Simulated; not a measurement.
Breaking a bond: C10H12Mo, singlet. The Mo1–H23 bond (Mo1 also carries C, C, C, C, C, C, C, C, C, C, H; H23 carries nothing else) is stretched with both fragments frozen at the PBE0/def2-SVP, def2 effective core potentials past Kr optimised geometry.

- RKS-PBE = restricted PBE/def2-SVP, def2 effective core potentials past Kr run with an electronic-structure code
- UKS-PBE = unrestricted PBE/def2-SVP, def2 effective core potentials past Kr
- RKS-PBE0 = restricted PBE0/def2-SVP, def2 effective core potentials past Kr
- UKS-PBE0 = unrestricted PBE0/def2-SVP, def2 effective core potentials past Kr

Energies relative to the lowest point of each curve near equilibrium, in kcal/mol; the last columns give the difference from UKS-PBE0:

```
R / Å  RKS-PBE  UKS-PBE  RKS-PBE0  UKS-PBE0  RKS-PBE − UKS-PBE0  UKS-PBE − UKS-PBE0  RKS-PBE0 − UKS-PBE0
-----  -------  -------  --------  --------  ------------------  ------------------  -------------------
1.38      23.6     23.6      22.1      22.1                 1.5                 1.5                  0.0
1.48       9.3      9.3       8.3       8.3                 1.0                 1.0                  0.0
1.59       1.8      1.8       1.4       1.4                 0.5                 0.5                  0.0
1.64       0.4      0.4       0.2       0.2                 0.2                 0.2                  0.0
1.68       0.0      0.0       0.0       0.0                 0.0                 0.0                  0.0
1.71       0.0      0.0       0.2       0.2                -0.2                -0.2                  0.0
1.78       1.0      1.0       1.5       1.5                -0.5                -0.5                  0.0
1.89       4.5      4.5       5.6       5.6                -1.1                -1.1                  0.0
2.01       9.9      9.9      11.7      11.7                -1.7                -1.7                  0.0
2.24      22.4     22.4      25.4      25.4                -3.0                -3.0                  0.0
2.44      33.4     33.4      37.4      37.4                -4.0                -4.0                  0.0
2.74      48.0     48.0      53.6      52.7                -4.6                -4.6                  0.9
3.09      61.7     60.7      68.8      62.2                -0.5                -1.5                  6.6
3.55      74.5     68.4      83.8      67.4                 7.2                 1.0                 16.4
4.12      84.7     71.5      96.3      69.2                15.5                 2.3                 27.1
4.81      91.6     72.2     105.7      69.6                22.0                 2.6                 36.1
```

RKS-PBE is furthest from UKS-PBE0 at 4.81 (22.0 kcal/mol, above); its mean absolute difference over the points is 4.0 kcal/mol.

UKS-PBE is furthest from UKS-PBE0 at 2.74 (-4.6 kcal/mol, below); its mean absolute difference over the points is 1.6 kcal/mol.

RKS-PBE0 is furthest from UKS-PBE0 at 4.81 (36.1 kcal/mol, above); its mean absolute difference over the points is 5.4 kcal/mol.

The restricted form behind RKS-PBE, RKS-PBE0 keeps the bonding electrons paired and can't separate into open-shell fragments. The unrestricted determinant behind UKS-PBE is spin-contaminated at 3.09 to 4.81 Å (<S²> up to 1.0, against 0.00 for a pure singlet). The unrestricted determinant behind UKS-PBE0 is spin-contaminated at 2.74 to 4.81 Å (<S²> up to 1.0, against 0.00 for a pure singlet).
